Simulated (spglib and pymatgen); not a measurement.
Space group R-3c, hexagonal axes (No. 167); a = b = 7.922 Å, c = 20.701 Å, α = β = 90.00°, γ = 120.00°

| atom | site | symmetry | x | y | z |
|---|---|---|---|---|---|
| Eu | 6b | -3. | 0.0000 | 0.0000 | 0.0000 |
| Ge | 36f | 1 | 0.0131 | 0.2081 | 0.1359 |
| Ge | 6a | 32 | 0.0000 | 0.0000 | 0.2500 |
| Rh | 18e | .2 | 0.3162 | 0.3162 | 0.7500 |

Question: Decompose the zone-centre vibrations into irreducible representations and say which are IR or Raman active.

Answer: Point group -3m, 22 atoms in the primitive cell, 66 modes. Γ = 4A1g + 6A2g + 10Eg + 5A1u + 7A2u + 12Eu. Acoustic: A2u + Eu. IR active: 6A2u + 11Eu. Raman active: 4A1g + 10Eg. Silent: 6A2g + 5A1u. (Labels as in phonopy's character tables, standard setting.)

Structure: Materials Project mp-1191926, relaxed with DFT. Worked out with spglib and pymatgen to 0.01 Å.
